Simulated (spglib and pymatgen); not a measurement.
Er₆Ni₂₀As₁₃ in P-6

```cif
data_As13Er6Ni20
_chemical_formula_sum 'Er6 Ni20 As13'
_space_group_name_H-M_alt 'P-6'
_space_group_IT_number 174
_space_group_name_Hall 'P -6'
_cell_length_a 13.07221
_cell_length_b 13.07221
_cell_length_c 3.84061
_cell_angle_alpha 90.000
_cell_angle_beta 90.000
_cell_angle_gamma 120.000
loop_
_atom_site_label
_atom_site_type_symbol
_atom_site_symmetry_multiplicity
_atom_site_Wyckoff_symbol
_atom_site_fract_x
_atom_site_fract_y
_atom_site_fract_z
_atom_site_occupancy
Er1 Er 3 j 0.28090 0.47200 0.00000 1
Er2 Er 3 k 0.47140 0.18990 0.50000 1
Ni1 Ni 3 j 0.10670 0.19910 0.00000 1
Ni2 Ni 1 d 0.33333 0.66667 0.50000 1
Ni3 Ni 3 k 0.15830 0.07380 0.50000 1
Ni4 Ni 1 e 0.66667 0.33333 0.00000 1
Ni5 Ni 3 j 0.01940 0.43710 0.00000 1
Ni6 Ni 3 k 0.06930 0.31860 0.50000 1
Ni7 Ni 3 k 0.58520 0.02010 0.50000 1
Ni8 Ni 3 j 0.32060 0.24490 0.00000 1
As1 As 3 k 0.13810 0.52560 0.50000 1
As2 As 3 k 0.23220 0.28200 0.50000 1
As3 As 3 j 0.61520 0.13920 0.00000 1
As4 As 3 j 0.28470 0.05260 0.00000 1
As5 As 1 a 0.00000 0.00000 0.00000 1
```

Problem. State what symmetry allows for the dielectric, piezoelectric and elastic tensors.

Solution. 
```
Quantity                                                                               Result
------------------------  -------------------------------------------------------------------
Point group                                                                                -6
Centre of inversion                                                                        no
Chiral (Sohncke) group                                                                     no
Spontaneous polarisation                                                            forbidden
Dielectric tensor                                       2 independent; non-zero ε11, ε22, ε33
Piezoelectric tensor                     2 independent; non-zero d11, d12, d16, d21, d22, d26
Elastic tensor            5 independent; non-zero C11, C12, C13, C22, C23, C33, C44, C55, C66
```

(Cartesian frame: a along x, b in the xy plane; Voigt indices.)

Coordinates from mp-1213480 of the Materials Project (computed, not measured). Worked out with spglib and pymatgen to 0.01 Å.
